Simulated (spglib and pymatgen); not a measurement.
This cell was written in a non-standard basis with a shifted origin.

```
KBa2Bi2O7
1.0
   -9.39800    17.18398    11.55653
   -2.20724     2.04021    -3.17476
   -6.44951     7.35204     6.19846
Ba Bi K O
2 2 1 7
Direct
  0.15067   0.12808   0.16345
  0.34456   0.93419   0.16345
  0.74232   0.53643   0.16345
  0.94286   0.33589   0.16345
  0.52567   0.75308   0.16345
  0.24308   0.53567   0.16345
  0.64738   0.63137   0.16345
  0.42933   0.34942   0.16345
  0.03666   0.24209   0.16345
  0.92933   0.84942   0.16345
  0.74308   0.03567   0.16345
  0.83941   0.43934   0.16345
```

Problem. Reduce this cell to its standard setting and name the space group.

Solution. Tetragonal, point group 4mm, Pearson symbol tI24; the primitive cell holds 12 atoms. Sites, in one of the equivalent choices of origin:

Space group I4mm (No. 107); a = b = 4.372 Å, c = 22.317 Å, α = β = γ = 90.00°

```json
[
 {"atom": "K", "site": "2a", "symmetry": "4mm", "x": "0.0000", "y": "0.0000", "z": "0.6861"},
 {"atom": "Ba", "site": "2a", "symmetry": "4mm", "x": "0.0000", "y": "0.0000", "z": "0.5050"},
 {"atom": "Ba", "site": "2a", "symmetry": "4mm", "x": "0.0000", "y": "0.0000", "z": "0.3111"},
 {"atom": "Bi", "site": "2a", "symmetry": "4mm", "x": "0.0000", "y": "0.0000", "z": "0.9028"},
 {"atom": "Bi", "site": "2a", "symmetry": "4mm", "x": "0.0000", "y": "0.0000", "z": "0.1033"},
 {"atom": "O", "site": "2a", "symmetry": "4mm", "x": "0.0000", "y": "0.0000", "z": "0.8078"},
 {"atom": "O", "site": "2a", "symmetry": "4mm", "x": "0.0000", "y": "0.0000", "z": "0.1971"},
 {"atom": "O", "site": "4b", "symmetry": "2mm.", "x": "0.0000", "y": "0.5000", "z": "0.4035"},
 {"atom": "O", "site": "4b", "symmetry": "2mm.", "x": "0.0000", "y": "0.5000", "z": "0.0898"},
 {"atom": "O", "site": "2a", "symmetry": "4mm", "x": "0.0000", "y": "0.0000", "z": "0.9999"}
]
```

Coordinates from mp-1223506 of the Materials Project (computed, not measured). (spglib and pymatgen; tolerance 0.01 Å.)
